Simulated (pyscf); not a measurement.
Structures and frequencies: ωB97X-D3(BJ)/def2-SVP in PySCF.

### Question
Estimate by transition-state theory (the high-pressure limit) the rate constant of H₃C–C(CH₃)(CH₃)–O–Ti(OH)(OH)–OH (SMILES CC(C)(C)[O][Ti]([OH])([OH])[OH]) -> HO–Ti(OH)(OH)–OH (SMILES [OH][Ti]([OH])([OH])[OH]) + H₂C=C(CH₃)–CH₃ (SMILES C=C(C)C) (singlet surface; C–O, C–H broken, H–O formed) at 1200 K, with ωB97M-D3(BJ)/def2-TZVP energies (ideal gas, 1 atm, RRHO with modes under 100 cm⁻¹ raised to 100, one conformer, R ln 2 for chiral ones without a mode under 150 cm⁻¹; no tunnelling).

### Answer
The electronic barrier is 57.5 kcal/mol and the thermal terms add -6.0, so ΔG‡ = 51.5 kcal/mol. With k_BT/h = 2.50e+13 s⁻¹ and RT = 2.385 kcal/mol, k = 1.0e+04 s⁻¹, a half-life of 6.6e-05 s through this channel alone. Wigner's tunnelling factor for 1001i cm⁻¹ would be 1.06. A shift of 1 kcal/mol in the barrier changes k by a factor 1.5. On the product side the descent ends in a complex (not fully relaxed), 6.8 kcal/mol under the separated species and 43.2 kcal/mol under the saddle at ωB97X-D3(BJ)/def2-TZVP. At ωB97X-D3(BJ) the barrier from the zero used here is 59.8 kcal/mol. This is the saddle that the search found; another between the same sides may lie lower.
